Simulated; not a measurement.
Worked example: self-consistent single point of a (110) slab of AlSb (cut from a parent of space group no. 216; 8 atoms in the cell) in the unnamed code.

Computed with PBE, PAW files (plane waves; the unnamed code).

```
CELL_PARAMETERS angstrom
      6.12158     0.00000     0.00000
      0.00000     4.32861     0.00000
      0.00000     0.00000    20.49289
ATOMIC_POSITIONS crystal
  Al 0.00000 0.25000 0.44719
  Al 0.50000 0.75000 0.34158
  Al 0.00000 0.25000 0.65842
  Al 0.50000 0.75000 0.55281
  Sb 0.25000 0.25000 0.34158
  Sb 0.75000 0.75000 0.44719
  Sb 0.25000 0.25000 0.55281
  Sb 0.75000 0.75000 0.65842
```

Reference input (self-consistent single point, DFT, PBE, plane waves, PAW files): basis.ecutwfc = 420 eV; kpoints.mp_grid.grid = 4 5 1; hamiltonian.xc = pbe; hamiltonian.pseudopotentials = {kind: paw} (the program's default PAW files); scf.occupations.method = fermi_dirac; scf.occupations.width = 0.01 eV. This run's input differs from it in these lines:

Input for the unnamed code:
```diff
@@ -15,3 +15,3 @@
 basis:
-  ecutwfc: 420.0 eV
+  ecutwfc: 295.0 eV
 kpoints:
```

Output (repeated stretches shortened):

```
SCF iter   1: F=—  HF=-28087.256163 eV  |F-HF|=—  |Δ(HF+E_count)|=         —  Δρ=1.94e-2  dr2=4.30e0  ethr=3.10e-3  ⟨swp⟩=7.8  Hψ=1747  notcnv=0
all-band conjugate gradients solve this SCF's bands
preconditioner: auto → Resta (q_TF=auto, 1.948 Å⁻¹)
SCF iter   2: F=—  HF=-28086.424252 eV  |F-HF|=—  |Δ(HF+E_count)|=   8.32e-1  Δρ=9.72e-3  dr2=7.29e-1  ethr=3.10e-3  ⟨swp⟩=3.0  Hψ=618  notcnv=0  defer=23
   [... lines left out ...]
SCF iter   6: F=—  HF=-28086.291313 eV  |F-HF|=—  |Δ(HF+E_count)|=   8.40e-4  Δρ=1.01e-4  dr2=9.09e-5  ethr=1.23e-6  ⟨swp⟩=2.0  Hψ=572  notcnv=0  defer=20
SCF iter   7: F=—  HF=-28086.291524 eV  |F-HF|=—  |Δ(HF+E_count)|=   2.11e-4  Δρ=2.59e-5  dr2=6.61e-6  ethr=1.26e-7  ⟨swp⟩=2.0  Hψ=540  notcnv=0  defer=20
SCF iter   8: F=—  HF=-28086.291525 eV  |F-HF|=—  |Δ(HF+E_count)|=   1.57e-6  Δρ=7.20e-6  dr2=4.22e-7  ethr=9.18e-9  ⟨swp⟩=3.0  Hψ=700  notcnv=0  defer=20
SCF iter   9: F=-28086.291525 eV  HF=-28086.291525 eV  |F-HF|=9.97e-10  |Δ(HF+E_count)|=   3.46e-7  Δρ=1.71e-6  dr2=3.15e-8  ethr=1.39e-10  ⟨swp⟩=15.6  Hψ=1956  notcnv=0
SCF 1 converged in 9 iterations: F = -28086.291525 eV  dr2 = 3.15e-8
Free energy (F): -28086.291525 eV
Internal energy: -28086.291525 eV  (E = F + TS)
E sigma→0 (E₀):  -28086.291525 eV
Fermi energy:    0.328522 eV
--- Forces (eV/Å), atoms counted from 1 ---
  atom   1  Al     0.07848111     0.00000000    -0.02603335
  atom   2  Al    -0.56296604     0.00000000     0.85178817
  atom   3  Al    -0.56296604     0.00000000    -0.85178817
  atom   4  Al     0.07848111     0.00000000     0.02603335
  atom   5  Sb     0.02547977    -0.00000000    -1.10398202
  atom   6  Sb     0.45898564    -0.00000000    -0.49997549
  atom   7  Sb     0.45898564    -0.00000000     0.49997549
  atom   8  Sb     0.02547977    -0.00000000     1.10398202
--- Stress (GPa, compression-positive) ---
        0.487963      -0.000000       0.000000
       -0.000000       0.728860       0.000000
        0.000000       0.000000       0.820872
  P = ⅓ Tr σ = 0.6792 GPa (6.792 kbar)
  The stress holds the Pulay correction. Without it, at fixed plane waves, as pw.x and ABINIT print it: P = -0.0965 GPa
```

The run converged in 9 iterations. Against the reference run the free energy goes up by 35.6 meV/atom, the largest force goes from 1.091 to 1.104 eV/Å and the gap on the mesh hardly changes (0.566 to 0.562 eV).

The starting cell has typed, rounded lattice constants, without a prior relaxation at this level. The slab is cut from that crystal, and its faces are unrelaxed. Its lattice was rescaled by up to half a per cent. Spin-orbit coupling is off. Forces in this geometry exceed 1 eV/Å. The cutoff lies below the one recommended for these files.
